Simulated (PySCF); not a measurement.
Gas-phase reaction: WO3 + 2 N2 + 4 Cl = WOCl4 + 2 N2O

Method: PySCF energies (xtb for GFN2) plus ideal-gas RRHO corrections (1 bar). † marks an energy on the PBE0/def2-TZVP geometry and frequencies; other levels use their own. MP2 and CCSD(T) freeze the core. Open shells (unrestricted): Cl (multiplicity 2); the rest are closed-shell singlets. GFN2 has no spin-polarisation term. Spin-orbit splitting is ignored; it lowers the true energy and changes the entropy of Cl. W: scalar-relativistic def2 core potential, no spin-orbit coupling. MP2 isn't extrapolated to the basis-set limit. CCSD(T) isn't extrapolated to the basis-set limit. Warning, large T1 diagnostic: WO3, WOCl4 (CCSD(T)/def2-SVP†).

```tsv
level	ΔH°(298 K), kJ
CCSD(T)/def2-SVP†	-499
GFN2-xTB	-1513
HF/def2-TZVP†	(withheld)
M06-2X/def2-TZVP†	(withheld)
MP2/def2-SVP†	-562
MP2/def2-TZVPP†	(withheld)
PBE0/def2-QZVP†	-717
PBE0/def2-TZVP	-721
ωB97M-V/def2-TZVP†	(withheld)
ωB97X-V/def2-TZVP†	-655
```

**Question.** Some entries are withheld; supply them.

**Answer.** 
- HF/def2-TZVP†, ΔH°(298 K), kJ: -187
- M06-2X/def2-TZVP†, ΔH°(298 K), kJ: -641
- MP2/def2-TZVPP†, ΔH°(298 K), kJ: -659
- ωB97M-V/def2-TZVP†, ΔH°(298 K), kJ: -651
